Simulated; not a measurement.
Trial structure: Al(Me)2(OH2) (intended: bonds 2 Al–C, 1 Al–O, 6 C–H, 2 H–O), positions of C2 and O10 exchanged.

```xyz
12

Al     0.4086     0.7318     0.5767
C     -1.1128     1.0778    -0.7946
H      1.6646    -1.0633    -0.9663
H      2.7233     0.2632    -0.5517
H      1.5717     0.4502    -1.8569
C     -0.8054    -0.6279     1.5219
H     -1.1417    -1.4691     0.9001
H     -1.7112    -0.1694     1.9412
H     -0.2860    -1.0796     2.3729
O      1.6944     0.0286    -0.8509
H     -1.0346     1.1379    -1.7518
H     -1.9707     0.7198    -0.5406
```
Charge 0, spin multiplicity 2.

Calculation: PBE0/def2-TZVP, unrestricted.

After 50 energy evaluations the energy has fallen by 154.7 kcal/mol and it rearranges. Against the start: No longer counted as bonds: H4–O10 (1.10 → 2.69 Å). Newly counted as bonds: Al1–H4 (2.62 → 1.61 Å). The end point (C1): minimum.

Final geometry:
Bond lengths (Å): Al1–C2 1.959, Al1–H4 1.609, Al1–C6 1.961, Al1–O10 2.050, C2–H11 1.092, C2–H12 1.091, H3–O10 0.964, H5–O10 0.966, C6–H7 1.095, C6–H8 1.095, C6–H9 1.095; angles (°): C2–Al1–H4 116.1, C2–Al1–C6 118.4, C2–Al1–O10 96.8, H4–Al1–C6 119.4, H4–Al1–O10 94.0, C6–Al1–O10 103.7, Al1–C2–H11 124.7, Al1–C2–H12 124.5, H11–C2–H12 110.6, Al1–C6–H7 112.3, Al1–C6–H8 111.1, Al1–C6–H9 112.1, H7–C6–H8 106.8, H7–C6–H9 107.5, H8–C6–H9 106.7, Al1–O10–H3 109.2, Al1–O10–H5 106.7, H3–O10–H5 107.3.

Another start of this set ends 14.5 kcal/mol lower at this level (the intended structure, bonds 2 Al–C, 1 Al–O, 6 C–H, 2 H–O; Cs). At the end point <S²> = 0.75. Bonds are judged by distance (1.2 times the sum of covalent radii, 1.32 for bridging hydrogen, 1.5 where pieces are held stiffly; atoms across a flat four-ring of two O, N, S or halogen bridges, and doubly bridged s-block atoms, are not joined).
